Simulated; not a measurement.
# Core levels in a random alloy: Al20Rh7 (Rh on 26 % of the Al sites, one arrangement)

What do XPS lines of Al20Rh7 (Rh on 26 % of the Al sites, one arrangement) look like, site by site?

Main program and level: unnamed code; DFT, PBE, plane-wave PAW, default files, scalar-relativistic.

### 1. The structure

The cell holds 27 atoms: 20 Al and 7 Rh. Cell: a = 8.463 Å, b = 8.463 Å, c = 8.463 Å, α = 60.0°, β = 60.0°, γ = 60.0°. It derives from Al and Rh. How the cell was made: random alloy; site: Al; solute: Rh; fraction 0.2593; sites picked by the rule 'random', which a small cell need not show; lattice typed at the start.

### 2. Valence states

The base run gives the projected DOS, from which the spectra are built.

Contents of input.yaml:

```yaml
crystal:
  lattice:
    - [0.0, 5.9843316114, 5.9843316114]
    - [5.9843316114, 0.0, 5.9843316114]
    - [5.9843316114, 5.9843316114, 0.0]
  atoms:
    - { symbol: Al, position: [0.0067601612, -0.0123795558, 0.0089925083] }
    - { symbol: Al, position: [0.083965371, -0.0339483974, 0.3195896245] }
    - { symbol: Al, position: [-0.0032235793, 0.0017155193, 0.6732805978] }
    - { symbol: Al, position: [0.0146694342, 0.3158516425, -0.0018778266] }
    - { symbol: Rh, position: [-0.0261059601, 0.3006059398, 0.3551490498] }
    - { symbol: Al, position: [-0.0070077816, 0.3534092065, 0.6406108224] }
    - { symbol: Al, position: [-0.0070553953, 0.6294424525, 0.0770148149] }
    - { symbol: Rh, position: [-0.0178274744, 0.6976503958, 0.3535244216] }
    - { symbol: Al, position: [0.0012841772, 0.6607524006, 0.6687953336] }
    - { symbol: Rh, position: [0.3377563747, -0.0092079123, -0.0171883114] }
    - { symbol: Rh, position: [0.3510353394, 0.0299707045, 0.3419839228] }
    - { symbol: Al, position: [0.3248818863, 0.0296900019, 0.6649819767] }
    - { symbol: Al, position: [0.3282829305, 0.3092897898, 0.0069457286] }
    - { symbol: Al, position: [0.3040379006, 0.3584920818, 0.3282623017] }
    - { symbol: Rh, position: [0.3133167768, 0.3562302292, 0.6821942455] }
    - { symbol: Al, position: [0.339515722, 0.6715219665, -0.0116091851] }
    - { symbol: Rh, position: [0.3679701481, 0.6314576553, 0.2962077835] }
    - { symbol: Al, position: [0.3396420614, 0.6872608542, 0.5951444677] }
    - { symbol: Al, position: [0.6431998443, -0.0176890276, 0.0328820085] }
    - { symbol: Al, position: [0.6738755058, -0.0032455897, 0.3358895013] }
    - { symbol: Al, position: [0.6416096371, 0.0164554039, 0.6816122543] }
    - { symbol: Al, position: [0.6790285572, 0.3288808382, -0.0153493807] }
    - { symbol: Al, position: [0.6595062881, 0.3368809212, 0.3393921598] }
    - { symbol: Al, position: [0.6535535468, 0.3499803719, 0.6539136692] }
    - { symbol: Al, position: [0.6643016036, 0.6684946747, 0.0072109962] }
    - { symbol: Rh, position: [0.667239119, 0.6675126243, 0.3361764121] }
    - { symbol: Al, position: [0.6657878055, 0.6749248083, 0.646270103] }
kpoints:
  mp_grid: { grid: [4, 4, 4] }
scf:
  occupations: { method: fermi_dirac, width: 0.08 }
  n_extra_bands: 27
hamiltonian:
  xc: pbe
  pseudopotentials: { kind: paw }
output:
  forces: true
  stress: true
  dos:
    projected:
      site_lists:
        Al: [0, 1, 2, 3, 5, 6, 8, 11, 12, 13, 15, 17, 18, 19, 20, 21, 22, 23, 24, 26]
        Rh: [4, 7, 9, 10, 14, 16, 25]
    de: 0.05
    e_range: [-30, 12]
    method: { smearing: { sigma: 0.1, scheme: gaussian } }
```

Run with:

```bash
dft run input.yaml --threads 8 --pin off --max-ram 23552MiB --backend cpu --events-out ev --progress --plain --runs-dir out
```

Numbers of over 12 decimals in the logs are rounded to 6 here.

The program printed:

```text
scf.n_extra_bands = 27 over 90 filled bands (N_el = 179.0): the run solves 117 bands
Engine: dft, aarch64-unknown-linux-gnu
Pseudopotentials: kind: paw
Pseudopotential: Al, paw, valence charge 3, recommended cutoff 420 eV (normal), Al.paw
Pseudopotential: Rh, paw, valence charge 17, recommended cutoff 420 eV (normal), Rh.paw
Functional definition: PBE
  parameter kappa = 0.804
  parameter beta = 0.066725
  exchange = pbe_x(kappa = kappa, mu = beta*pi^2/3)
  correlation = pbe_c(beta = beta)
Crystal: 27 atoms, lattice volume = 428.624 Å³
Basis set: ecut = 420 eV, 8363 PW (Γ), exchange–correlation on 120×120×120 points (8 copies of the dense FFT grid, shifted against one another)
Bands: 117, of which v1, the nominal top of the filled ones, is band 90 counted from 1 (89 counted from 0)
Symmetry: 1 space group operations
Space group: P1 (ITA 1), of the structure as read, at distance tolerance 7.5e-5 Å
k-points: 36 of 64 (time reversal used)
Non-local potential: Al, projectors of the file, l = 0: 2, l = 1: 2, l = 2: 1
Non-local potential: Rh, projectors of the file, l = 0: 3, l = 1: 2, l = 2: 2, l = 3: 1
PAW form: soft (Blöchl's): semilocal exchange-correlation on the pseudo side does not see the compensation charge
PAW one-centre angular grid: Al, 110 points (default); XC on 64 Gauss nodes
PAW one-centre angular grid: Rh, 590 points (default); XC on 64 Gauss nodes
Initial density: superposition of atomic densities (neutral atoms: chi_scale 0, normalization atom), corrected by the library's trained network
Initial wavefunctions: pseudopotential atomic-orbital guess
Functional: x = pbe(κ = 0.804, μ = 0.219515), c = pbe(β = 0.066725)
SCF iter   1: F=—  HF=-55582.880823 eV  |F-HF|=—  |Δ(HF+E_count)|=         —  Δρ=4.41e-3  dr2=8.33e-2  ethr=1.77e-3  ⟨swp⟩=6.2  Hψ=16792  notcnv=0  defer=117
preconditioner: auto → Kerker (q_TF=auto, 2.359 Å⁻¹)  [metal: Δε(μ)=0.009 eV  Ē_g=6.166 eV  σ=0.080 eV  W_gap=0.03  n_scr=112 (ndim 8)  ℏωp=19.9 eV  f_vac=0.000  D(μ)=8.93/eV (n_scr^D=58)]
SCF iter   2: F=—  HF=-55582.878513 eV  |F-HF|=—  |Δ(HF+E_count)|=   2.31e-3  Δρ=2.24e-3  dr2=2.59e-2  ethr=4.65e-5  ⟨swp⟩=1.2  Hψ=4876  notcnv=0  defer=181
SCF iter   3: F=—  HF=-55582.876203 eV  |F-HF|=—  |Δ(HF+E_count)|=   2.31e-3  Δρ=4.77e-4  dr2=1.40e-3  ethr=1.45e-5  ⟨swp⟩=2.8  Hψ=6123  notcnv=0  defer=181
SCF iter   4: F=—  HF=-55582.875956 eV  |F-HF|=—  |Δ(HF+E_count)|=   2.47e-4  Δρ=1.07e-4  dr2=1.15e-4  ethr=7.83e-7  ⟨swp⟩=2.2  Hψ=6108  notcnv=0  defer=181
SCF iter   5: F=—  HF=-55582.875935 eV  |F-HF|=—  |Δ(HF+E_count)|=   2.02e-5  Δρ=3.23e-5  dr2=5.35e-6  ethr=6.42e-8  ⟨swp⟩=2.9  Hψ=6355  notcnv=0  defer=181
SCF iter   6: F=—  HF=-55582.876475 eV  |F-HF|=—  |Δ(HF+E_count)|=   5.39e-4  Δρ=7.06e-6  dr2=3.13e-7  ethr=2.99e-9  ⟨swp⟩=2.1  Hψ=5773  notcnv=0  defer=181
SCF iter   7: F=-55582.876475 eV  HF=-55582.876475 eV  |F-HF|=1.53e-8  |Δ(HF+E_count)|=   2.16e-8  Δρ=2.61e-6  dr2=2.66e-8  ethr=5.59e-11  ⟨swp⟩=10.1  Hψ=15756  notcnv=0
SCF 1 converged in 7 iterations: F = -55582.876475 eV  dr2 = 2.66e-8
  greatest PAW one-centre occupation: 1.000 electrons in one spin orbital (limit 2), on the Rh atom at site 9 (counted from 0), in its partial waves of l = 0
SCF converged after 7 iterations
Free energy (F): -55582.876475 eV
Harris-Foulkes:  -55582.876475 eV  (|F-HF|=1.53e-8)
Internal energy: -55582.686460 eV  (E = F + TS)
E sigma→0 (E₀):  -55582.781467 eV
Entropy (-TS):   -0.190015 eV (-7.038 meV/atom)
Fermi energy:    10.904352 eV
--- Per-component energies (eV) ---
  E_band       = -1529.811637
  E_kinetic    = 4482.542796
  E_local      = -23657.362471  (includes V_loc(G=0)·N_el)
  E_nonlocal   = 2688.417233
  E_hartree    = 9735.058613
  E_xc         = -2351.640923
  E_vxc        = -2534.034030  (∫ρ·V_xc dr)
  E_paw        = -34460.037639  (= ΣΔE_a)
  E_vpaw       = -1979.487056  (= ΣTr[D̂ρ^β])
  E_aug_tail   = 0.006151  (compensation charges beyond the density's cutoff)
  E_ewald      = -12019.670220
  E_smearing   = -0.190015  (= −TS)
  E_closure    = 0.000000  (closes the sum)
  Σ components = -55582.876475   (vs F -55582.876475, Δ=0.00e0)
--- Forces (eV/Å), atoms counted from 1 ---
  atom   1  Al    -0.01331765    -0.00396786     0.01165617
  atom   2  Al    -0.01028821     0.01118856     0.00647943
  atom   3  Al    -0.00604737    -0.00992271    -0.00363966
  atom   4  Al    -0.00239488    -0.00975167    -0.00404319
  atom   5  Rh    -0.01877373     0.00579107     0.00751753
  atom   6  Al    -0.00266989     0.00636658     0.00496260
  atom   7  Al     0.02876537    -0.00861311    -0.01595037
  atom   8  Rh    -0.01000585    -0.01919073     0.00441184
  atom   9  Al     0.01270301     0.00779176     0.00160457
  atom  10  Rh     0.02478900    -0.00561548    -0.02540060
  atom  11  Rh    -0.00504299    -0.00340764    -0.02738587
  atom  12  Al     0.00341823    -0.00754156     0.01662081
  atom  13  Al     0.00548712    -0.00331766     0.00435877
  atom  14  Al    -0.00750886     0.00593672     0.00120810
  atom  15  Rh     0.00944759     0.01800449     0.00887404
  atom  16  Al    -0.00686836     0.01011309    -0.01018732
  atom  17  Rh     0.01366874    -0.00965049    -0.01155807
  atom  18  Al    -0.01057910     0.00432731     0.00164438
  atom  19  Al     0.00234130     0.00799410    -0.00108018
  atom  20  Al     0.00489660    -0.01660066     0.00865177
  atom  21  Al     0.00863984     0.00817210     0.00268114
  atom  22  Al    -0.00883048    -0.00791010    -0.00818801
  atom  23  Al     0.01207674     0.00446754    -0.00745935
  atom  24  Al    -0.00075468     0.00537871    -0.00121742
  atom  25  Al    -0.01949104     0.01389144     0.02926982
  atom  26  Rh    -0.01988721    -0.00635204     0.01257886
  atom  27  Al     0.01629180     0.00240000    -0.00643073
  max |Σ_I F_I| component: 6.50e-5 eV/Å
--- Stress (GPa, compression-positive) ---
       -4.550963      -2.103955       0.175204
       -2.103956      -3.892606      -0.127433
        0.175204      -0.127433      -3.705636
  P = ⅓ Tr σ = -4.0497 GPa (-40.497 kbar)
--- Band table (eV; the first three rows and the last of 36) ---
  k-point 0: bands = [... 86 lower, 10.5538, 10.6726, 10.7711, 11.0127, 11.2094, 11.3918, 11.6225, 11.9584, ... 23 higher]
  k-point 1: bands = [... 86 lower, 10.4239, 10.5161, 10.7679, 10.8717, 11.1467, 11.4698, 11.5669, 11.7847, ... 23 higher]
  k-point 2: bands = [... 86 lower, 10.2209, 10.4417, 10.4992, 10.6639, 10.9732, 11.1861, 11.4526, 11.7683, ... 23 higher]
  k-point 35: bands = [... 86 lower, 10.4412, 10.4568, 10.5852, 10.7601, 10.9578, 11.0475, 11.2330, 11.3830, ... 23 higher]
```

It took 39 s on 8 threads of Arm Neoverse V1, shared host; peak memory 2.8 GiB; 5 min of CPU time.

Reading the cycles: dr2 is the Hartree energy of the density residual (eV), the measure of convergence; HF is the Harris–Foulkes estimate of the energy, which meets the free energy F at convergence.

This step gave:

```
free energy                                    : -55582.8765 eV
energy at zero smearing                        : -55582.7815 eV
smearing term TS                               : 0.1900 eV
Fermi energy                                   : 10.90 eV
symmetry operations                            : 1
pressure                                       : -4.050 GPa
zero of energy                                 : Fermi level
share of occupied states in no projected shell : 0.01 of the occupied states in the window
DOS at the Fermi level                         : 8.971 states/eV/cell
```

The DOS has structure finer than the step of the table below, so its rows give means over 0.5 eV, whole bins alone (the curve runs from -12.1 to 3.58 eV). Peaks (eV: height): total -5.62: 11.6, -3.33: 27.3, -1.62: 25.8, 1.07: 12.4; Rh 4d -3.33: 18.1, -1.62: 19.1; Al 3p -3.33: 7.26, -0.82: 6.25, 1.07: 6.20, 2.67: 5.99; Al 3s -7.22: 3.57, -6.72: 2.96, -5.92: 2.98, -5.62: 3.37; Rh 5s -9.72: 0.583, -9.12: 0.489, -8.72: 0.635, -8.12: 0.613.

* holds the states left over by the projection beside any projected weight of its own. The DOS by E, zero at the Fermi level; means over each step; values in states/eV/cell:

```csv
E (eV),total,Rh 4d,Al 3p,Al 3s,Rh 5s,Rh 5p*
-11.0,0,0,0,0,0,0
-10.5,0.275,8.3e-4,0.0337,0.173,0.0664,3.8e-4
-10.0,2.04,0.00757,0.540,1.14,0.346,0.00548
-9.5,2.37,0.0150,0.930,1.15,0.269,0.00961
-9.0,3.77,0.0432,1.74,1.56,0.407,0.0200
-8.5,3.31,0.0600,1.68,1.28,0.274,0.0216
-8.0,6.61,0.188,3.46,2.42,0.486,0.0545
-7.5,4.22,0.211,2.20,1.54,0.220,0.0407
-7.0,7.63,0.589,4.01,2.61,0.340,0.0754
-6.5,6.67,0.821,3.38,2.12,0.291,0.0628
-6.0,8.30,1.63,3.86,2.43,0.301,0.0758
-5.5,10.7,2.90,4.36,3.01,0.359,0.0992
-5.0,9.96,3.61,3.75,2.20,0.309,0.0890
-4.5,12.4,5.30,4.60,1.99,0.437,0.114
-4.0,16.9,9.11,5.77,1.43,0.448,0.157
-3.5,24.7,15.8,6.94,1.32,0.322,0.256
-3.0,25.4,17.3,6.25,1.22,0.276,0.320
-2.5,22.7,15.5,5.56,1.09,0.263,0.318
-2.0,20.8,14.4,4.68,1.24,0.203,0.292
-1.5,24.5,17.5,5.03,1.41,0.251,0.322
-1.0,15.9,7.92,5.77,1.58,0.311,0.340
-0.5,12.0,4.11,5.67,1.59,0.247,0.364
0.0,8.98,2.89,4.05,1.48,0.220,0.340
0.5,9.39,2.66,4.38,1.66,0.265,0.418
1.0,11.7,2.67,5.81,2.31,0.318,0.611
1.5,11.6,2.33,5.54,2.66,0.355,0.702
2.0,10.2,1.71,4.75,2.58,0.392,0.768
2.5,10.7,1.36,5.25,2.62,0.465,0.980
3.0,11.7,1.17,5.84,2.81,0.586,1.28
```

This run's widths, added to any smearing of the DOS itself: Gaussian 0.6 eV, Lorentzian 0.1 eV plus 0.03 an eV of depth. The intensity by binding energy, zero at the Fermi level; values in % of the maximum within 13 eV:

```csv
binding energy (eV),21.2 eV,60 eV,600 eV,1486.7 eV,8047.8 eV
-1.0,1.08,1.11,1.10,1.11,1.29
-0.5,2.50,2.60,2.57,2.59,3.26
0.0,13.2,14.0,13.7,13.8,18.8
0.5,29.9,31.5,30.8,31.0,39.9
1.0,56.3,57.3,56.9,57.1,63.7
1.5,93.6,93.3,93.6,93.8,94.9
2.0,91.8,91.3,91.7,91.8,91.9
2.5,93.5,93.4,93.5,93.5,93.4
3.0,99.9,99.9,99.9,99.9,99.8
3.5,88.4,88.9,88.7,88.8,91.2
4.0,58.4,59.4,59.1,59.4,67.3
4.5,37.1,38.4,38.2,38.7,51.3
5.0,26.4,27.7,27.7,28.4,43.1
5.5,20.3,21.8,21.8,22.6,40.0
6.0,13.9,15.5,15.3,16.1,32.6
6.5,8.92,10.5,10.3,11.0,26.6
7.0,6.71,8.34,8.15,8.90,25.1
7.5,4.59,5.95,5.84,6.52,21.0
8.0,3.69,5.03,4.96,5.68,21.0
8.5,2.70,3.72,3.73,4.37,17.5
9.0,2.20,3.02,3.13,3.76,16.2
9.5,1.73,2.29,2.48,3.06,13.7
10.0,1.29,1.62,1.86,2.35,11.0
10.5,0.656,0.783,0.896,1.12,4.94
11.0,0.336,0.388,0.415,0.481,1.66
11.5,-,0.273,0.282,0.312,0.879
12.0,-,0.218,0.223,0.242,0.606
```

Maxima picked by a test of local sharpness, so broad peaks and shoulders can be missing; peaks within 0.45 eV of a curve's cut are left out. Valence peaks, by row:

```csv
photon energy (eV),binding energy (eV),height (% of the maximum within 13 eV),main shell,its share (%)
21.2,3,100,Rh 4d,97.93
21.2,1.65,96.89,Rh 4d,97.87
60,3.05,100,Rh 4d,94.89
60,1.65,96.34,Rh 4d,95.4
600,3.05,100,Rh 4d,96.42
600,1.65,96.76,Rh 4d,96.53
1487,3.05,100,Rh 4d,96.44
1487,1.65,96.95,Rh 4d,96.36
8048,7.9,21.26,Al 3s,65.4
8048,3.05,100,Rh 4d,85.15
8048,1.65,97.29,Rh 4d,84.78
```

The intensity has structure finer than the step of the table below, so its rows give means over 0.5 eV, whole bins alone (the curve runs from -12.1 to 1.38 eV). Peaks (eV: height): Al K-beta -3.42: 99.9; Al K-beta, E along x -3.42: 102, -0.82: 90.8; Al K-beta, E along y -3.33: 95.9; Al K-beta, E along z -3.33: 102; Al L2,3 -7.92: 73.7, -7.12: 82.4, -5.53: 99.5, -0.42: 57.7.

Shapes are the site's partial DOS without matrix elements, which overweights lines from ligand s bands. Table of intensity by emission energy less the core level's binding energy, zero at the Fermi level; means over each step; values in % of the unpolarised maximum:

```csv
emission energy less the core level's binding energy (eV),Al K-beta,"Al K-beta, E along x","Al K-beta, E along y","Al K-beta, E along z","Al L2,3",Rh L-beta2
-11.5,2.20,2.17,2.23,2.20,1.54,2.97
-11.0,3.15,3.10,3.20,3.16,2.91,3.39
-10.5,5.48,5.39,5.56,5.49,11.1,3.92
-10.0,11.0,10.8,11.1,11.0,32.8,4.59
-9.5,17.8,17.5,18.1,17.8,40.1,5.45
-9.0,25.7,25.2,26.3,25.8,48.7,6.57
-8.5,32.5,31.6,33.3,32.5,49.4,8.07
-8.0,41.8,40.8,42.9,41.7,68.9,10.1
-7.5,45.1,44.0,46.4,44.9,61.5,12.8
-7.0,54.0,52.5,55.9,53.6,80.2,16.5
-6.5,55.8,54.2,57.6,55.6,73.0,21.5
-6.0,60.7,59.2,62.5,60.4,83.2,28.1
-5.5,64.9,62.9,67.2,64.7,95.0,36.4
-5.0,66.1,65.4,66.5,66.5,77.1,46.9
-4.5,74.8,75.8,73.2,75.3,67.1,59.9
-4.0,87.8,90.8,83.6,88.9,50.8,74.8
-3.5,98.5,101,93.8,101,46.0,88.8
-3.0,95.4,95.0,94.1,97.2,42.4,97.6
-2.5,86.8,85.9,88.4,86.1,38.5,99.6
-2.0,79.0,79.3,78.2,79.6,43.1,96.0
-1.5,80.0,81.6,77.7,80.6,48.5,86.2
-1.0,84.6,88.4,79.2,86.1,53.9,70.4
-0.5,77.6,82.1,70.5,79.3,54.9,52.8
0.0,41.3,42.1,38.2,40.9,27.1,37.6
0.5,11.9,12.2,11.1,11.8,0.707,26.3
1.0,5.72,5.85,5.40,5.73,0.447,18.7
```

The spectra weight each projected shell by its atomic cross section (Dirac–Hartree–Slater) and angular factor, for linear light with the analyser at 0° from the polarisation. Broadening, on top of any smearing of the DOS itself: a Gaussian of 0.6 eV and a Lorentzian of 0.1 eV plus 0.03 times the binding energy (full widths), Fermi edge at 20 K. Curves are cut 10 eV under the photon energy, above any shell that the free atom's threshold puts out of reach, or at the lower edge of the window: 11.2 eV at 21.2 eV, 12.2 eV at 60 eV, 12.2 eV at 600 eV, 12.2 eV at 1486.7 eV and 12.2 eV at 8047.8 eV. A star in tables and legends marks shells that hold the states left over by the projection (1.0 % of the filled ones), a stand-in for orbitals that the files don't project on. Dipole terms alone, which is rough above 3 keV; no background, satellites or final-state effects.

How the area divides among the shells (%):

```csv
shell,21.2 eV,60 eV,600 eV,1486.7 eV,8047.8 eV
Al 3s,4.5,4.5,6.1,8.0,25.8
Al 3p,1.2,6.4,2.8,1.4,0.6
Rh 5s,0.1,0.2,0.6,1.1,10.5
Rh 4d,94.0,88.9,90.5,89.4,62.5
```

The largest force component on a free atom is 0.029 eV/Å, so the atoms are at rest for these settings too. At the Fermi level the DOS is 8.97 states/eV a cell, and on the broadened curves Al 3p holds 45 % of the total there.

[end of part 1 of 2]

[Logs are printed without paths, hosts, clocks, repeated set-up lines and the standing remarks that a program may print on its own settings, such as how far it seeks lower states.]

[Hosts, paths, dates, database ids (printed as entryN), source tags and the programs' standing remarks are cut or masked in the printed files.]

[Maps of the electrostatic potential energy from the program leave out the sawtooth potential of an applied field or a dipole correction, so their vacuum need not be flat; work functions include it.]
